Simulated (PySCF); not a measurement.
Gas-phase reaction: SnH₃F + SnF₂ ⇌ SnH₂ + SnHF₃

Energies from PySCF, thermal terms from the rigid-rotor harmonic-oscillator model, ideal gas at 1 bar. † marks an energy on the PBE0/def2-TZVP geometry and frequencies. CCSD(T) freezes the core. All species are closed-shell singlets. B3LYP is the form with VWN-RPA correlation. Sn: scalar-relativistic def2 core potential, no spin-orbit coupling. SnH₃F, SnH₂, SnHF₃: computed as isolated molecules; such fragments, hydroxides, amides, oligomers or adducts are transient or little studied in the gas. CCSD(T) isn't extrapolated to the basis-set limit.

```
level                ΔH°(298 K), kJ
-------------------  --------------
B3LYP/def2-TZVP†                142
CCSD(T)/def2-TZVPP†             127
HF/def2-TZVP†                   [?]
PBE/def2-TZVP†                  [?]
PBE0/def2-QZVP†                 137
```

### Question
What belongs in the gaps?

### Answer

- HF/def2-TZVP†, ΔH°(298 K), kJ: 114
- PBE/def2-TZVP†, ΔH°(298 K), kJ: 144
